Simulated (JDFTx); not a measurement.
An input for JDFTx (a modified build) (Co(111), CANDLE, water, 1 M KF; bohr, hartree) and the course of its log:

```
lattice \
  4.6946188891 2.3473094351 0.0000000000 \
  0.0000000000 4.0656592077 0.0000000000 \
  0.0000000000 0.0000000000 41.7629473542
coords-type Lattice
ion Co 0.0000000000 0.0000000000 -0.1376749190 0
ion Co 0.3333333333 0.3333333333 -0.0458916400 0
ion Co 0.6666666667 0.6666666667 0.0458916400 0
ion Co 0.0000000000 0.0000000000 0.1376749190 0
ion-species pseudo/co_pbe_v1.2.upf
elec-cutoff 20 100
elec-ex-corr gga-PBE
coulomb-interaction Slab 001
coulomb-truncation-embed 0 0 0
kpoint-folding 12 12 1
elec-smearing Fermi 0.004
elec-n-bands 48
spintype z-spin
elec-initial-magnetization 6.8 no
initial-magnetic-moments Co 1.7 1.7 1.7 1.7
electronic-scf nIterations 100 energyDiffThreshold 1e-08 mixFraction 0.3
fluid LinearPCM
pcm-variant CANDLE
fluid-solvent H2O
fluid-cation K+ 1
fluid-anion F- 1
fluid-minimize nIterations 400 knormThreshold 1e-11
wavefunction read vac.wfns
elec-initial-eigenvals vac.eigenvals
dump-name f0.$VAR
dump End State Ecomponents EigStats BandEigs Forces ElecDensity IonicPositions Fillings Kpoints Dtot FluidDebug BoundCharge FluidDensity
```

```
[one cycle in 5 is shown, and the last three; fluid-solver lines are left out]
	FillingsUpdate:  mu: -0.177013181  nElectrons: 68.000000  magneticMoment: [ Abs: 7.64865  Tot: +6.91831 ]
SCF: Cycle:  0   F: -594.750331574501956   dF: +2.589e-05   |Residual|: 2.041e-03   |deigs|: 1.103e-04
	FillingsUpdate:  mu: -0.175172596  nElectrons: 68.000000  magneticMoment: [ Abs: 7.64523  Tot: +6.91757 ]
SCF: Cycle:  5   F: -594.750373945668684   dF: -1.510e-06   |Residual|: 3.262e-04   |deigs|: 4.063e-04
	FillingsUpdate:  mu: -0.174219481  nElectrons: 68.000000  magneticMoment: [ Abs: 7.64644  Tot: +6.91716 ]
SCF: Cycle: 10   F: -594.750373607911001   dF: +1.157e-06   |Residual|: 5.678e-04   |deigs|: 1.500e-04
	FillingsUpdate:  mu: -0.174121424  nElectrons: 68.000000  magneticMoment: [ Abs: 7.64664  Tot: +6.91719 ]
SCF: Cycle: 15   F: -594.750374931147803   dF: -5.196e-08   |Residual|: 1.161e-04   |deigs|: 1.289e-04
	FillingsUpdate:  mu: -0.174095935  nElectrons: 68.000000  magneticMoment: [ Abs: 7.64656  Tot: +6.91732 ]
SCF: Cycle: 20   F: -594.750374967321022   dF: -1.392e-07   |Residual|: 2.631e-05   |deigs|: 6.898e-05
	FillingsUpdate:  mu: -0.174098083  nElectrons: 68.000000  magneticMoment: [ Abs: 7.64660  Tot: +6.91735 ]
SCF: Cycle: 25   F: -594.750374970445364   dF: -6.596e-08   |Residual|: 1.207e-05   |deigs|: 1.430e-05
	FillingsUpdate:  mu: -0.174082444  nElectrons: 68.000000  magneticMoment: [ Abs: 7.64661  Tot: +6.91735 ]
SCF: Cycle: 30   F: -594.750374959105557   dF: +2.191e-09   |Residual|: 4.570e-05   |deigs|: 2.094e-05
	FillingsUpdate:  mu: -0.174104830  nElectrons: 68.000000  magneticMoment: [ Abs: 7.64661  Tot: +6.91735 ]
SCF: Cycle: 35   F: -594.750374958557927   dF: -6.756e-09   |Residual|: 6.487e-05   |deigs|: 2.550e-05
	FillingsUpdate:  mu: -0.174108519  nElectrons: 68.000000  magneticMoment: [ Abs: 7.64661  Tot: +6.91735 ]
SCF: Cycle: 40   F: -594.750374968047595   dF: +3.092e-09   |Residual|: 1.760e-05   |deigs|: 1.116e-06
	FillingsUpdate:  mu: -0.174091247  nElectrons: 68.000000  magneticMoment: [ Abs: 7.64661  Tot: +6.91735 ]
SCF: Cycle: 45   F: -594.750374937988113   dF: +3.262e-08   |Residual|: 9.468e-05   |deigs|: 2.329e-05
	FillingsUpdate:  mu: -0.174096120  nElectrons: 68.000000  magneticMoment: [ Abs: 7.64661  Tot: +6.91735 ]
SCF: Cycle: 50   F: -594.750374920845502   dF: +3.719e-08   |Residual|: 1.305e-04   |deigs|: 1.603e-05
	FillingsUpdate:  mu: -0.174111171  nElectrons: 68.000000  magneticMoment: [ Abs: 7.64661  Tot: +6.91735 ]
SCF: Cycle: 55   F: -594.750374957092845   dF: +1.065e-08   |Residual|: 3.739e-05   |deigs|: 1.242e-05
	FillingsUpdate:  mu: -0.174116231  nElectrons: 68.000000  magneticMoment: [ Abs: 7.64661  Tot: +6.91735 ]
SCF: Cycle: 60   F: -594.750374971380666   dF: -4.194e-08   |Residual|: 7.284e-06   |deigs|: 2.195e-05
	FillingsUpdate:  mu: -0.174105259  nElectrons: 68.000000  magneticMoment: [ Abs: 7.64661  Tot: +6.91735 ]
SCF: Cycle: 65   F: -594.750374967821585   dF: -1.404e-08   |Residual|: 3.730e-05   |deigs|: 3.761e-05
	FillingsUpdate:  mu: -0.174102332  nElectrons: 68.000000  magneticMoment: [ Abs: 7.64661  Tot: +6.91735 ]
SCF: Cycle: 70   F: -594.750374966500090   dF: -7.302e-08   |Residual|: 4.276e-05   |deigs|: 1.086e-05
	FillingsUpdate:  mu: -0.174095060  nElectrons: 68.000000  magneticMoment: [ Abs: 7.64661  Tot: +6.91735 ]
SCF: Cycle: 75   F: -594.750374912347525   dF: +4.088e-08   |Residual|: 1.374e-04   |deigs|: 2.087e-05
	FillingsUpdate:  mu: -0.174094149  nElectrons: 68.000000  magneticMoment: [ Abs: 7.64661  Tot: +6.91735 ]
SCF: Cycle: 80   F: -594.750374917819613   dF: +5.348e-08   |Residual|: 1.239e-04   |deigs|: 9.586e-06
	FillingsUpdate:  mu: -0.174102392  nElectrons: 68.000000  magneticMoment: [ Abs: 7.64661  Tot: +6.91735 ]
SCF: Cycle: 85   F: -594.750374967504513   dF: +3.848e-09   |Residual|: 4.131e-05   |deigs|: 1.413e-05
	FillingsUpdate:  mu: -0.174097198  nElectrons: 68.000000  magneticMoment: [ Abs: 7.64661  Tot: +6.91735 ]
SCF: Cycle: 90   F: -594.750374929390659   dF: +1.411e-08   |Residual|: 1.200e-04   |deigs|: 2.154e-05
	FillingsUpdate:  mu: -0.174093826  nElectrons: 68.000000  magneticMoment: [ Abs: 7.64661  Tot: +6.91735 ]
SCF: Cycle: 95   F: -594.750374908390086   dF: +4.305e-08   |Residual|: 1.433e-04   |deigs|: 2.130e-05
	FillingsUpdate:  mu: -0.174103762  nElectrons: 68.000000  magneticMoment: [ Abs: 7.64661  Tot: +6.91735 ]
SCF: Cycle: 97   F: -594.750374967729954   dF: +3.457e-09   |Residual|: 4.325e-05   |deigs|: 1.525e-05
	FillingsUpdate:  mu: -0.174108859  nElectrons: 68.000000  magneticMoment: [ Abs: 7.64661  Tot: +6.91735 ]
SCF: Cycle: 98   F: -594.750374962235128   dF: +5.495e-09   |Residual|: 2.828e-05   |deigs|: 5.367e-06
	FillingsUpdate:  mu: -0.174068704  nElectrons: 68.000000  magneticMoment: [ Abs: 7.64661  Tot: +6.91735 ]
SCF: Cycle: 99   F: -594.750374940198640   dF: +2.204e-08   |Residual|: 7.091e-05   |deigs|: 3.891e-05
SCF: None of the convergence criteria satisfied after 100 iterations.
IonicMinimize: Iter:   0  F: -594.750374940198640  |grad|_K:  0.000e+00
IonicMinimize: Converged (|grad|_K<1.000000e-04).
```

This run gave no converged result. The loop ran out of cycles short of its threshold. It has stalled and not diverged: the last ten energies span 8e-08 Ha, so the total is near its end, but levels, forces and charges aren't shown converged.
